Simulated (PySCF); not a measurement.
Isomers of C3H4O. Gas-phase values, no solvent. One relaxed conformer stands for each flexible species; it need not be the lowest. Strings in code marks are SMILES.

Level of theory: PBE-D3(BJ)/def2-TZVP // M06-2X/def2-TZVP (PySCF). All candidates: neutral, multiplicity 1. Delta-SCF ions had no search for a lower state. Excitations are Tamm–Dancoff values on a coarser integration grid. The basis has no diffuse functions, so Rydberg states are missing or too high.

| Item | Value |
|---|---|
| vertical ionisation energy (Delta-SCF) | 9.78 eV |
| T1 excitation (TDA) | 2.76 eV |
| LUMO | -2.89 eV |

Task: Which member has these values?
(A) `C=CC=O` (C–C–C–O torsion 180°)
(B) `O=C1CC1`
(C) `CC1=CO1`
(D) `C=C1CO1`

Result: A, `C=CC=O` (C–C–C–O torsion 180°). The others give `O=C1CC1`: 9.23 eV, 3.08 eV, -2.06 eV; `C=C1CO1`: 9.35 eV, 4.65 eV, -0.28 eV; `CC1=CO1`: 7.85 eV, 2.46 eV, -0.91 eV
